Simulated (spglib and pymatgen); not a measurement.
Space group P2₁/c (No. 14); a = 5.168 Å, b = 9.118 Å, c = 10.941 Å, α = 90.00°, β = 100.96°, γ = 90.00°

| atom | site | symmetry | x | y | z |
|---|---|---|---|---|---|
| Hg | 4e | 1 | 0.3424 | 0.1226 | 0.0625 |
| Hg | 4e | 1 | 0.5564 | 0.2096 | 0.4214 |
| Mo | 4e | 1 | 0.0310 | 0.4583 | 0.2167 |
| O | 4e | 1 | 0.7037 | 0.0882 | 0.2786 |
| O | 4e | 1 | 0.7851 | 0.4887 | 0.0866 |
| O | 4e | 1 | 0.1572 | 0.2815 | 0.2084 |
| O | 4e | 1 | 0.1008 | 0.9647 | 0.1430 |

**Question.** Generate every atomic position in the conventional cell.

**Answer.** 28 atoms, in fractional coordinates:

```json
[
 {"atom": "Hg", "x": "0.3424", "y": "0.1226", "z": "0.0625"},
 {"atom": "Hg", "x": "0.3424", "y": "0.3774", "z": "0.5625"},
 {"atom": "Hg", "x": "0.6576", "y": "0.6226", "z": "0.4375"},
 {"atom": "Hg", "x": "0.6576", "y": "0.8774", "z": "0.9375"},
 {"atom": "Hg", "x": "0.4436", "y": "0.7096", "z": "0.0786"},
 {"atom": "Hg", "x": "0.4436", "y": "0.7904", "z": "0.5786"},
 {"atom": "Hg", "x": "0.5564", "y": "0.2096", "z": "0.4214"},
 {"atom": "Hg", "x": "0.5564", "y": "0.2904", "z": "0.9214"},
 {"atom": "Mo", "x": "0.0310", "y": "0.0417", "z": "0.7167"},
 {"atom": "Mo", "x": "0.0310", "y": "0.4583", "z": "0.2167"},
 {"atom": "Mo", "x": "0.9690", "y": "0.5417", "z": "0.7833"},
 {"atom": "Mo", "x": "0.9690", "y": "0.9583", "z": "0.2833"},
 {"atom": "O", "x": "0.2963", "y": "0.5882", "z": "0.2214"},
 {"atom": "O", "x": "0.2963", "y": "0.9118", "z": "0.7214"},
 {"atom": "O", "x": "0.7037", "y": "0.0882", "z": "0.2786"},
 {"atom": "O", "x": "0.7037", "y": "0.4118", "z": "0.7786"},
 {"atom": "O", "x": "0.2149", "y": "0.5113", "z": "0.9134"},
 {"atom": "O", "x": "0.2149", "y": "0.9887", "z": "0.4134"},
 {"atom": "O", "x": "0.7851", "y": "0.0113", "z": "0.5866"},
 {"atom": "O", "x": "0.7851", "y": "0.4887", "z": "0.0866"},
 {"atom": "O", "x": "0.1572", "y": "0.2185", "z": "0.7083"},
 {"atom": "O", "x": "0.1572", "y": "0.2815", "z": "0.2083"},
 {"atom": "O", "x": "0.8428", "y": "0.7185", "z": "0.7917"},
 {"atom": "O", "x": "0.8428", "y": "0.7815", "z": "0.2917"},
 {"atom": "O", "x": "0.1008", "y": "0.5353", "z": "0.6430"},
 {"atom": "O", "x": "0.1008", "y": "0.9647", "z": "0.1430"},
 {"atom": "O", "x": "0.8992", "y": "0.0353", "z": "0.8570"},
 {"atom": "O", "x": "0.8992", "y": "0.4647", "z": "0.3570"}
]
```

The structure is the DFT-relaxed one (GGA, GGA+U or r2SCAN) of Materials Project entry mp-29893. (spglib and pymatgen; tolerance 0.01 Å.)
